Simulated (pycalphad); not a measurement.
CALPHAD calculation (pycalphad, COST 507 light-alloy database (1999)), 1 atm. No gas phase is included, though pure Al would boil below 2777 °C. The data set is of 1999 and partly superseded. Diffusion is slow at the low end, where real alloys seldom reach equilibrium.

Molar enthalpy of Al-97.18Ta (wt.%) in equilibrium (SER reference):

```json
[
 {"T (°C)": "2777", "H (kJ/mol)": "102.96", "phases": "LIQUID"},
 {"T (°C)": "2702", "H (kJ/mol)": "99.96", "phases": "LIQUID"},
 {"T (°C)": "2627", "H (kJ/mol)": "91.10", "phases": "LIQUID + BCC_A2"},
 {"T (°C)": "2477", "H (kJ/mol)": "78.76", "phases": "LIQUID + BCC_A2"},
 {"T (°C)": "2327", "H (kJ/mol)": "69.56", "phases": "BCC_A2 + LIQUID"},
 {"T (°C)": "2177", "H (kJ/mol)": "61.42", "phases": "BCC_A2 + LIQUID"},
 {"T (°C)": "2027", "H (kJ/mol)": "53.28", "phases": "BCC_A2 + LIQUID"},
 {"T (°C)": "1952", "H (kJ/mol)": "44.71", "phases": "BCC_A2 + SIGMA"},
 {"T (°C)": "1877", "H (kJ/mol)": "41.99", "phases": "BCC_A2 + SIGMA"},
 {"T (°C)": "1727", "H (kJ/mol)": "36.79", "phases": "BCC_A2 + SIGMA"},
 {"T (°C)": "1577", "H (kJ/mol)": "31.82", "phases": "BCC_A2 + SIGMA"},
 {"T (°C)": "1427", "H (kJ/mol)": "27.00", "phases": "BCC_A2 + SIGMA"},
 {"T (°C)": "1277", "H (kJ/mol)": "22.30", "phases": "SIGMA + BCC_A2"},
 {"T (°C)": "1127", "H (kJ/mol)": "17.68", "phases": "SIGMA + BCC_A2"},
 {"T (°C)": "977", "H (kJ/mol)": "13.15", "phases": "SIGMA + BCC_A2"},
 {"T (°C)": "827", "H (kJ/mol)": "8.69", "phases": "SIGMA + BCC_A2"},
 {"T (°C)": "677", "H (kJ/mol)": "4.29", "phases": "SIGMA + BCC_A2"},
 {"T (°C)": "527", "H (kJ/mol)": "-0.01", "phases": "SIGMA + BCC_A2"},
 {"T (°C)": "377", "H (kJ/mol)": "-4.17", "phases": "SIGMA + BCC_A2"},
 {"T (°C)": "227", "H (kJ/mol)": "-8.19", "phases": "SIGMA + BCC_A2"}
]
```

Cooling from 2702 °C to 1952 °C, across the freezing range, releases 55.3 kJ/mol, or 355 J/g. The slope is 40 J/(mol K) in the liquid and 36 J/(mol K) just below the solidus, where it includes any heat of precipitation. Liquidus 2699 °C, solidus 1997 °C. Changes were sought between steps of 75 K, so a narrower field can be missed.

Database names, with the compositions (at.%) that they take in these runs: SIGMA: Ta 72 Al 27. BCC_A2 is bcc.
